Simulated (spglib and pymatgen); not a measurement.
Space group P6/mmm (No. 191); a = 5.208 Å, b = 5.208 Å, c = 4.303 Å, α = 90.00°, β = 90.00°, γ = 120.00°

```
atom  site  symmetry       x       y       z
----  ----  --------  ------  ------  ------
Eu      1a     6/mmm  0.0000  0.0000  0.0000
Cu      3g       mmm  0.5000  0.5000  0.5000
Pd      2c      -6m2  0.3333  0.6667  0.0000
```

Question: How many optical modes are there at Γ, of which symmetry, and which show in IR and Raman spectra?

Answer: Point group 6/mmm, 6 atoms in the primitive cell, 18 modes. Γ = B1g + E2g + 3A2u + B1u + B2u + 4E1u + E2u. Acoustic: A2u + E1u. IR active: 2A2u + 3E1u. Raman active: E2g. Silent: B1g + B1u + B2u + E2u. (Labels as in phonopy's character tables, standard setting.)

The structure is the DFT-relaxed one (GGA, GGA+U or r2SCAN) of Materials Project entry mp-1225157. (spglib and pymatgen; tolerance 0.01 Å.)
